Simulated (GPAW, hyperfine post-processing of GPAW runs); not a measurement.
# Reading the 7Li spectrum of LiFeF4

Calculated values: DFT, revPBE+U, plane-wave PAW, GPAW setups, collinear spin, scalar-relativistic (GPAW), contact and point-dipole shifts scaled to 330 K with Θ = 0 K (a pure Curie law); spin-only moments, above the ordering temperature.

```xyz
12
Lattice="-2.4690 2.4690 5.6903 2.4690 -2.4690 5.6903 2.4690 2.4690 -5.6903" Properties=species:S:1:pos:R:3 pbc="T T T"
Fe    2.4690    0.0000    2.8451
Fe    0.0000    0.0000    5.6903
F     1.1797    1.1329    3.6343
F     1.3361    1.1797    0.7891
F     1.1329    1.2893    6.4794
F     1.2893    1.3361   -2.0560
F     1.1797    3.6019   -0.7891
F    -1.1329    1.1797    7.7463
F     3.6019    1.2893    2.0560
F     1.2893   -1.1329    4.9012
Li    0.0000    0.0000    0.0000
Li    0.0000    2.4690    2.8451
```

7Li MAS at 9.4 T (155.6 MHz), 62.5 kHz, 330 K; contact and dipolar shift alone, no orbital or quadrupolar part; lines under 1.5 % of the strongest are left out. Lines of the NMR spectrum (strongest = 100):

| position (ppm) | intensity |
| --- | --- |
| -80.0 | 8.0 |
| 321.7 | 18 |
| 723.5 | 100 |
| 1125.3 | 32 |
| 1527.1 | 2.3 |

**Question.** Which lines are isotropic ones rather than spinning sidebands, and which Li atoms give them?

Sidebands are spaced by 402 ppm (the spinning rate over the resonance of 155.6 MHz). An isotropic line need not be the tallest: it is the area-weighted centre of its own family of sidebands, and the one that stays put when the rate is changed. Isotropic shifts: 724 ppm for atom 11 and the 1 atom equivalent to it (4 Fe through links of 131° (4)), reduced anisotropy -721 ppm.

Wall times in the study that this comes from, which may hold more runs than are used here (GPAW, SCF, LiFeF4, 12 atoms, k-mesh 5×5×5), all on 4 MPI ranks of Arm Neoverse V1, shared host:

| level | cutoff | runs | wall time |
| --- | --- | --- | --- |
| revPBE+U, spin-polarised | 500 eV | 4 | 2 to 3.3 min each |
| revPBE, spin-polarised | 500 eV | 1 | 2.2 min |
| LDA+U, spin-polarised | 500 eV | 1 | 2.5 min |
| revPBE+U, spin-polarised | 650 eV | 1 | 2.9 min |

[Logs are printed without paths, hosts, clocks, repeated set-up lines and the standing remarks that a program may print on its own settings, such as how far it seeks lower states.]

[Hosts, paths, dates, database ids (printed as entryN), source tags and the programs' standing remarks are cut or masked in the printed files.]
